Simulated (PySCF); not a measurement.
Gas-phase reaction: Si + 4 SiH₂F₂ = 4 SiHF₂ + SiH₄

Method: PySCF energies (xtb for GFN2) plus ideal-gas RRHO corrections (1 bar). † marks an energy on the PBE0/def2-TZVP geometry and frequencies; other levels use their own. MP2 and CCSD(T) freeze the core. 6-31G* has spherical d functions here. Open shells (unrestricted): Si (multiplicity 3), SiHF₂ (multiplicity 2); the rest are closed-shell singlets. GFN2 has no spin-polarisation term. Spin-orbit splitting is ignored; it lowers the true energy and changes the entropy of Si. SiHF₂: computed as isolated molecules; such fragments, hydroxides, amides, oligomers or adducts are transient or little studied in the gas. MP2 isn't extrapolated to the basis-set limit. CCSD(T) isn't extrapolated to the basis-set limit.

```csv
level,"ΔH°(298 K), kJ"
CCSD(T)/def2-SVP†,348
CCSD(T)/def2-TZVPP†,(withheld)
GFN2-xTB,394
HF/6-31G*,(withheld)
MP2/def2-SVP†,(withheld)
MP2/def2-TZVPP†,323
PBE/def2-SVP,243
PBE0/def2-QZVP†,261
PBE0/def2-SVP†,276
r2SCAN/def2-TZVP†,(withheld)
ωB97M-V/def2-TZVP†,324
```

### Question
What belongs in the gaps?

### Answer

- CCSD(T)/def2-TZVPP†, ΔH°(298 K), kJ: 336
- HF/6-31G*, ΔH°(298 K), kJ: 325
- MP2/def2-SVP†, ΔH°(298 K), kJ: 334
- r2SCAN/def2-TZVP†, ΔH°(298 K), kJ: 244
